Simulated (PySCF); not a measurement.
Constitutional and geometric isomers with formula C5H8. Gas-phase values, no solvent. One relaxed conformer stands for each flexible species; it need not be the lowest. Strings in code marks are SMILES.

The numbers are results of PBE-D3(BJ)/def2-TZVP // B3LYP-D3(BJ)/def2-TZVP (PySCF), not measurements. Excitations are Tamm–Dancoff values on a coarser integration grid. The basis has no diffuse functions, so Rydberg states are missing or too high.

```json
[
 {"species": "`CC1(C)C=C1`", "brightest of the four lowest singlets (TDA) (eV)": "–", "LUMO (eV)": "-0.92"},
 {"species": "`CC(C#C)C`", "brightest of the four lowest singlets (TDA) (eV)": "–", "LUMO (eV)": "–"},
 {"species": "`C=C1C[C@@H]1C`", "brightest of the four lowest singlets (TDA) (eV)": "7.36", "LUMO (eV)": "-0.84"},
 {"species": "`C=C/C=C/C` (C–C–C–C torsion 180°)", "brightest of the four lowest singlets (TDA) (eV)": "6.01", "LUMO (eV)": "-1.55"},
 {"species": "`C(=C/C)/C=C` (C–C–C–C torsion 180°)", "brightest of the four lowest singlets (TDA) (eV)": "5.87", "LUMO (eV)": "[?]"},
 {"species": "`CCC1C=C1` (C–C–C–C torsion 147°)", "brightest of the four lowest singlets (TDA) (eV)": "–", "LUMO (eV)": "-0.97"},
 {"species": "`C[C@]12C[C@H]1C2`", "brightest of the four lowest singlets (TDA) (eV)": "[?]", "LUMO (eV)": "–"},
 {"species": "`C1CCC=1C`", "brightest of the four lowest singlets (TDA) (eV)": "[?]", "LUMO (eV)": "-0.30"},
 {"species": "`C1C=C[C@H]1C`", "brightest of the four lowest singlets (TDA) (eV)": "7.39", "LUMO (eV)": "[?]"},
 {"species": "`CCC1=CC1` (C–C–C–C torsion 0°)", "brightest of the four lowest singlets (TDA) (eV)": "6.56", "LUMO (eV)": "-0.49"},
 {"species": "`CC1=C(C)C1`", "brightest of the four lowest singlets (TDA) (eV)": "6.61", "LUMO (eV)": "-0.12"},
 {"species": "`C1(=CC)CC1`", "brightest of the four lowest singlets (TDA) (eV)": "6.99", "LUMO (eV)": "-0.57"}
]
```

Q: Fill in the missing entries.

A: 
- `C(=C/C)/C=C` (C–C–C–C torsion 180°), LUMO (eV): -1.61
- `C[C@]12C[C@H]1C2`, brightest of the four lowest singlets (TDA) (eV): 7.30
- `C1CCC=1C`, brightest of the four lowest singlets (TDA) (eV): 7.24
- `C1C=C[C@H]1C`, LUMO (eV): -0.61
